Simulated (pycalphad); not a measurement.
CALPHAD calculation (pycalphad, COST 507 light-alloy database (1999)), 1 atm. These are 1990s assessments: newer ones move some temperatures and phases. Kinetics are ignored, which matters at the lower temperatures.

Molar enthalpy of Sn-28.36Zr (wt.%) in equilibrium (SER reference):

```csv
T (K),H (kJ/mol),phases
2000,43.85,LIQUID
1925,41.40,LIQUID
1850,38.96,LIQUID
1800,37.35,LIQUID
1775,36.54,LIQUID
1700,24.73,LIQUID + SN3ZR5
1625,14.17,LIQUID + SN3ZR5
1550,5.67,LIQUID + SN3ZR5
1475,-1.05,LIQUID + SN3ZR5
1425,-46.31,SN2ZR + SN3ZR5
1400,-47.08,SN2ZR + SN3ZR5
1325,-49.38,SN2ZR + SN3ZR5
1250,-51.67,SN2ZR + SN3ZR5
1175,-53.95,SN2ZR + SN3ZR5
1100,-56.22,SN2ZR + SN3ZR5
1025,-58.48,SN2ZR + SN3ZR5
950,-60.72,SN2ZR + SN3ZR5
875,-62.95,SN2ZR + SN3ZR5
800,-65.16,SN2ZR + SN3ZR5
725,-67.36,SN2ZR + SN3ZR5
650,-69.53,SN2ZR + SN3ZR5
575,-71.68,SN2ZR + SN3ZR5
500,-73.79,SN2ZR + SN3ZR5
```

Cooling from 1775 K to 1425 K, across the freezing range, releases 82.8 kJ/mol, or 758 J/g. The slope is 32 J/(mol K) in the liquid and 31 J/(mol K) just below the solidus, where it includes any heat of precipitation. Liquidus 1768 K, solidus 1433 K. Changes were sought between steps of 25 K, so a narrower field can be missed.

Database names, with the compositions (at.%) that they take in these runs: SN3ZR5: Zr 62 Sn 38; SN2ZR: Sn 67 Zr 33.
